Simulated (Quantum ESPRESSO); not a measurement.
Field gradients of K2NaSbI6 from PBE PAW (JTH datasets; density from pw.x of a modified build of Quantum ESPRESSO, gradients reconstructed from it by a script), 30 Ha, k-mesh 3×3×3 through Γ:

```xyz
10
Lattice="0.0000 6.1476 6.1476 6.1476 0.0000 6.1476 6.1476 6.1476 0.0000" Properties=species:S:1:pos:R:3 pbc="T T T"
K      9.2214     9.2214     9.2214
K      3.0738     3.0738     3.0738
Na     6.1476     6.1476     6.1476
Sb     0.0000     0.0000     0.0000
I      3.0192     6.1476     6.1476
I      9.2760     6.1476     6.1476
I      6.1476     3.0192     6.1476
I      6.1476     9.2760     6.1476
I      6.1476     6.1476     3.0192
I      6.1476     6.1476     9.2760
```
The cell comes from the Materials Project (a computed structure). It is K2NaSbI6 in Fm-3m; whether this form has been observed was not checked. Stability against distortions was not tested.

Vzz is the sum of three terms, each taken along its main axis: the smooth valence density, the ions (nucleus and frozen core) with the augmentation charges of all other spheres, and the all-electron minus smooth density in the atom's own sphere. The split hangs on the datasets.  Cores are frozen. I had no test against all-electron runs. Spin–orbit coupling is left out, a limit on I.

```tsv
site	smooth valence density	ions and other spheres	own sphere	Vzz (a.u.)
I (atoms 5, 6, 7, 8, 9, 10)	-0.066	0.109	…	…
```

**Question.** What belongs in the gaps?

**Answer.** 
- I (atoms 5, 6, 7, 8, 9, 10), own sphere: 4.132
- I (atoms 5, 6, 7, 8, 9, 10), Vzz (a.u.): 4.175
